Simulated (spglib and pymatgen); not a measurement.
**MnGa6: one structure**

This cell was written in a non-standard basis with a shifted origin.

```yaml
crystal:
  lattice:
    - [-4.24694, -2.74882, 5.67563]
    - [6.63180, -8.83132, 0.68523]
    - [-1.82836, 9.92699, -1.65269]
  atoms:
    - { symbol: Ga, position: [0.94373, 0.45720, 0.22781] }
    - { symbol: Ga, position: [0.88593, 0.59417, 0.76515] }
    - { symbol: Ga, position: [0.38593, 0.09417, 0.76515] }
    - { symbol: Ga, position: [0.92085, 0.90205, 0.82303] }
    - { symbol: Ga, position: [0.56183, 0.90205, 0.82303] }
    - { symbol: Ga, position: [0.48107, 0.73114, 0.30249] }
    - { symbol: Ga, position: [0.24447, 0.75794, 0.82929] }
    - { symbol: Ga, position: [0.18033, 0.43040, 0.70101] }
    - { symbol: Ga, position: [0.03887, 0.09417, 0.76515] }
    - { symbol: Ga, position: [0.50395, 0.28629, 0.70727] }
    - { symbol: Ga, position: [0.86297, 0.28629, 0.70727] }
    - { symbol: Ga, position: [0.53887, 0.59417, 0.76515] }
    - { symbol: Mn, position: [0.01512, 0.94961, 0.37059] }
    - { symbol: Mn, position: [0.40968, 0.23873, 0.15971] }
```

### Question
Determine the space group and list the independent atoms.

### Answer
Orthorhombic, point group mmm, Pearson symbol oS28; the primitive cell holds 14 atoms. Sites, in one of the equivalent choices of origin:

Space group Cmcm (No. 63); a = 7.603 Å, b = 6.560 Å, c = 8.911 Å, α = 90.00°, β = 90.00°, γ = 90.00°

```tsv
atom	site	symmetry	x	y	z
Mn	4c	m2m	0.0000	0.4473	0.2500
Ga	8e	2..	0.3265	0.0000	0.0000
Ga	8f	m..	0.0000	0.1317	0.0996
Ga	8g	..m	0.3205	0.2789	0.2500
```

Structure: Materials Project mp-1104563, relaxed with DFT. By spglib and pymatgen, symprec 0.01 Å.
